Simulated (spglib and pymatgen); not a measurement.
## ErTiSi structure problem

This cell was written in a non-standard basis with a shifted origin.

```cif
data_Er2Si2Ti2
_chemical_formula_sum 'Er2 Si2 Ti2'
_space_group_name_H-M_alt 'P 1'
_space_group_IT_number 1
_cell_length_a 3.99006
_cell_length_b 3.99006
_cell_length_c 8.55411
_cell_angle_alpha 117.804
_cell_angle_beta 90.000
_cell_angle_gamma 90.000
loop_
_space_group_symop_operation_xyz
  'x, y, z'
loop_
_atom_site_label
_atom_site_type_symbol
_atom_site_fract_x
_atom_site_fract_y
_atom_site_fract_z
_atom_site_occupancy
Er1 Er 0.50038 0.13061 0.56710 1
Er2 Er 0.00038 0.93445 0.87094 1
Si1 Si 0.50038 0.54117 0.97766 1
Si2 Si 0.00038 0.52389 0.46038 1
Ti1 Ti 0.00038 0.78253 0.21902 1
Ti2 Ti 0.50038 0.28253 0.21902 1
```

Task: Determine the space group and list the independent atoms.

Result: Tetragonal, point group 4/mmm, Pearson symbol tP6; the primitive cell holds 6 atoms. Sites, in one of the equivalent choices of origin:

Space group P4/nmm, origin choice 1 (No. 129); a = 3.9901 Å, b = 3.9901 Å, c = 7.5665 Å, α = 90.00°, β = 90.00°, γ = 90.00°

| atom | site | symmetry | x | y | z |
|---|---|---|---|---|---|
| Er | 2c | 4mm | 0.0000 | 0.5000 | 0.3481 |
| Ti | 2a | -4m2 | 0.0000 | 0.0000 | 0.0000 |
| Si | 2c | 4mm | 0.5000 | 0.0000 | 0.2414 |

Coordinates from mp-20918 of the Materials Project (computed, not measured). (spglib and pymatgen; tolerance 0.01 Å.)
